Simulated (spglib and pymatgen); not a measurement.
## Er₆IrI₁₀: one structure

An unreduced description of a crystal follows.

```yaml
crystal:
  lattice:
    - [-3.60303, 5.93431, 8.98777]
    - [10.06039, -9.23039, 0.00000]
    - [-2.42463, 9.23039, 0.00000]
  atoms:
    - { symbol: Er, position: [0.54164, 0.59277, 0.60955] }
    - { symbol: Er, position: [0.05764, 0.82037, 0.40355] }
    - { symbol: Er, position: [0.38144, 0.67627, 0.17265] }
    - { symbol: Er, position: [0.21784, 0.73687, 0.84045] }
    - { symbol: Er, position: [0.46634, 0.05667, 0.31595] }
    - { symbol: Er, position: [0.13294, 0.35647, 0.69715] }
    - { symbol: I, position: [0.83434, 0.44387, 0.11895] }
    - { symbol: I, position: [0.95084, 0.92287, 0.31015] }
    - { symbol: I, position: [0.39154, 0.15887, 0.18065] }
    - { symbol: I, position: [0.20774, 0.25427, 0.83245] }
    - { symbol: I, position: [0.47944, 0.62027, 0.36745] }
    - { symbol: I, position: [0.11984, 0.79287, 0.64565] }
    - { symbol: I, position: [0.02454, 0.35447, 0.47505] }
    - { symbol: I, position: [0.76494, 0.96927, 0.89415] }
    - { symbol: I, position: [0.57474, 0.05867, 0.53805] }
    - { symbol: I, position: [0.64844, 0.49027, 0.70295] }
    - { symbol: Ir, position: [0.29964, 0.70657, 0.00655] }
```

Question: Determine the space group and list the independent atoms.

Answer: Triclinic, point group -1, Pearson symbol aP17; the primitive cell holds 17 atoms. Sites, in one of the equivalent choices of origin:

Space group P-1 (No. 2); a = 7.636 Å, b = 9.544 Å, c = 9.645 Å, α = 107.43°, β = 97.02°, γ = 104.72°

```json
[
 {"atom": "Er", "site": "2i", "symmetry": "1", "x": "0.4697", "y": "0.2782", "z": "0.5818"},
 {"atom": "Er", "site": "2i", "symmetry": "1", "x": "0.1499", "y": "0.8740", "z": "0.3333"},
 {"atom": "Er", "site": "2i", "symmetry": "1", "x": "0.6138", "y": "0.0412", "z": "0.2580"},
 {"atom": "Ir", "site": "1f", "symmetry": "-1", "x": "0.5000", "y": "0.0000", "z": "0.5000"},
 {"atom": "I", "site": "2i", "symmetry": "1", "x": "0.2837", "y": "0.2615", "z": "0.8488"},
 {"atom": "I", "site": "2i", "symmetry": "1", "x": "0.0477", "y": "0.1863", "z": "0.4081"},
 {"atom": "I", "site": "2i", "symmetry": "1", "x": "0.5863", "y": "0.3730", "z": "0.3202"},
 {"atom": "I", "site": "2i", "symmetry": "1", "x": "0.1479", "y": "0.5455", "z": "0.2249"},
 {"atom": "I", "site": "2i", "symmetry": "1", "x": "0.2373", "y": "0.9098", "z": "0.0347"}
]
```

The structure is the DFT-relaxed one (GGA, GGA+U or r2SCAN) of Materials Project entry mp-1188271. Worked out with spglib and pymatgen to 0.01 Å.
